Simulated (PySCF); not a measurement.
Gas-phase reaction: 4 SiHF2 ⇌ SiH4 + SiF4 + 2 SiF2

Method: PySCF energies (xtb for GFN2) plus ideal-gas RRHO corrections (1 bar). † marks an energy on the PBE0/def2-TZVP geometry and frequencies; other levels use their own. MP2 freezes the core. 6-31G* has spherical d functions here. Open shells (unrestricted): SiHF2 (multiplicity 2); the rest are closed-shell singlets. GFN2 has no spin-polarisation term. B3LYP is the form with VWN-RPA correlation. SiHF2: computed as isolated molecules; such fragments, hydroxides, amides, oligomers or adducts are transient or little studied in the gas. MP2 isn't extrapolated to the basis-set limit; its ΔH°(298 K) is -466.4 kJ in def2-SVP and -459.5 kJ in def2-TZVPP. The harmonic model lacks anharmonicity and excited electronic states, which grow with temperature; levels with a mode under 35 cm⁻¹ are left out.

ΔH° and ΔS° at 298 K: B3LYP/6-31G* -481 kJ, -86 J/K; B3LYP/def2-TZVP† -453 kJ, -86 J/K; GFN2-xTB -414 kJ, -87 J/K; M06-2X/def2-TZVP† -455 kJ, -86 J/K; MP2/def2-SVP† -466 kJ, -86 J/K; MP2/def2-TZVPP† -460 kJ, -86 J/K.

Q: With the heat capacities included, give log10 K (1 bar) at 800, 1000, 1200, 1400, 2500 K from B3LYP/6-31G*, B3LYP/def2-TZVP†, GFN2-xTB, M06-2X/def2-TZVP†, MP2/def2-SVP†, MP2/def2-TZVPP†.

A: 
```tsv
T (K)	B3LYP/6-31G*	B3LYP/def2-TZVP†	GFN2-xTB	M06-2X/def2-TZVP†	MP2/def2-SVP†	MP2/def2-TZVPP†
800	26.9	25.1	22.4	25.2	26.0	25.5
1000	20.7	19.2	17.0	19.3	19.9	19.5
1200	16.5	15.2	13.4	15.3	15.8	15.5
1400	13.5	12.4	10.8	12.5	12.9	12.6
2500	5.6	4.9	4.0	5.0	5.2	5.1
```
